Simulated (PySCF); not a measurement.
Gas-phase reaction: 2 CH₃Cl + 2 Cl = 4 HCl + C₂H₂ (acetylene)

Energies from PySCF (xtb for GFN2), thermal terms from the rigid-rotor harmonic-oscillator model, ideal gas at 1 bar. The comparison is the NASA 1993 polynomial table, which mixes measured and estimated data. † marks an energy on the PBE0/def2-TZVP geometry and frequencies; other levels use their own. MP2 freezes the core. 6-31G* has spherical d functions here. Open shells (unrestricted): Cl (multiplicity 2); the rest are closed-shell singlets. GFN2 has no spin-polarisation term. Spin-orbit splitting is ignored; it lowers the true energy and changes the entropy of Cl. MP2 isn't extrapolated to the basis-set limit.

Levels: a) ωB97X-V/def2-TZVP†; b) MP2/def2-TZVPP†; c) HF/6-31G*; d) HF/def2-TZVP†; e) GFN2-xTB.

Question: Order the levels by the distance of their ΔH°(298 K) from the table for this reaction, closest first.

Answer: b (-14 kJ), a (+41 kJ), e (+84 kJ), d (+147 kJ), c (+236 kJ)

The table gives -220 kJ. The order holds for this reaction alone, and for the 1993 entries, some of which have been revised since.
